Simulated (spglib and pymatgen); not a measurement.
```yaml
crystal:
  lattice:
    - [5.65377, 0.00000, 0.00000]
    - [0.00000, 12.82371, 0.00000]
    - [-1.55307, 0.00000, 8.61441]
  atoms:
    - { symbol: Cd, position: [0.32050, 0.41970, 0.11510] }
    - { symbol: Cd, position: [0.67950, 0.58030, 0.88490] }
    - { symbol: Cd, position: [0.67950, 0.91970, 0.38490] }
    - { symbol: Cd, position: [0.32050, 0.08030, 0.61510] }
    - { symbol: Cd, position: [0.86700, 0.25410, 0.34640] }
    - { symbol: Cd, position: [0.13300, 0.74590, 0.65360] }
    - { symbol: Cd, position: [0.13300, 0.75410, 0.15360] }
    - { symbol: Cd, position: [0.86700, 0.24590, 0.84640] }
    - { symbol: S, position: [0.46150, 0.32570, 0.51610] }
    - { symbol: S, position: [0.53850, 0.67430, 0.48390] }
    - { symbol: S, position: [0.53850, 0.82570, 0.98390] }
    - { symbol: S, position: [0.46150, 0.17430, 0.01610] }
    - { symbol: S, position: [0.90320, 0.97890, 0.75280] }
    - { symbol: S, position: [0.09680, 0.02110, 0.24720] }
    - { symbol: S, position: [0.09680, 0.47890, 0.74720] }
    - { symbol: S, position: [0.90320, 0.52110, 0.25280] }
    - { symbol: O, position: [0.00460, 0.09170, 0.75440] }
    - { symbol: O, position: [0.99540, 0.90830, 0.24560] }
    - { symbol: O, position: [0.99540, 0.59170, 0.74560] }
    - { symbol: O, position: [0.00460, 0.40830, 0.25440] }
    - { symbol: O, position: [0.68810, 0.24090, 0.08060] }
    - { symbol: O, position: [0.31190, 0.75910, 0.91940] }
    - { symbol: O, position: [0.31190, 0.74090, 0.41940] }
    - { symbol: O, position: [0.68810, 0.25910, 0.58060] }
    - { symbol: O, position: [0.08220, 0.57670, 0.16210] }
    - { symbol: O, position: [0.91780, 0.42330, 0.83790] }
    - { symbol: O, position: [0.91780, 0.07670, 0.33790] }
    - { symbol: O, position: [0.08220, 0.92330, 0.66210] }
    - { symbol: O, position: [0.49190, 0.65670, 0.65170] }
    - { symbol: O, position: [0.50810, 0.34330, 0.34830] }
    - { symbol: O, position: [0.50810, 0.15670, 0.84830] }
    - { symbol: O, position: [0.49190, 0.84330, 0.15170] }
    - { symbol: O, position: [0.66360, 0.97820, 0.63410] }
    - { symbol: O, position: [0.33640, 0.02180, 0.36590] }
    - { symbol: O, position: [0.33640, 0.47820, 0.86590] }
    - { symbol: O, position: [0.66360, 0.52180, 0.13410] }
    - { symbol: O, position: [0.75060, 0.74570, 0.99600] }
    - { symbol: O, position: [0.24940, 0.25430, 0.00400] }
    - { symbol: O, position: [0.24940, 0.24570, 0.50400] }
    - { symbol: O, position: [0.75060, 0.75430, 0.49600] }
```

Question: What is the symmetry of this crystal? Give space group, standard cell and sites.

Answer: Monoclinic, point group 2/m, Pearson symbol mP40; the primitive cell holds 40 atoms. Sites, in one of the equivalent choices of origin:

Space group P2₁/c (No. 14); a = 5.654 Å, b = 12.824 Å, c = 8.753 Å, α = 90.00°, β = 100.22°, γ = 90.00°

```
atom  site  symmetry       x       y       z
----  ----  --------  ------  ------  ------
Cd      4e         1  0.3205  0.4197  0.1151
Cd      4e         1  0.1330  0.7541  0.1536
S       4e         1  0.4615  0.1743  0.0161
S       4e         1  0.0968  0.0211  0.2472
O       4e         1  0.0046  0.4083  0.2544
O       4e         1  0.6881  0.2409  0.0806
O       4e         1  0.0822  0.5767  0.1621
O       4e         1  0.5081  0.3433  0.3483
O       4e         1  0.3364  0.0218  0.3659
O       4e         1  0.2494  0.2543  0.0040
```

Coordinates from mp-556680 of the Materials Project (computed, not measured). By spglib and pymatgen, symprec 0.01 Å.
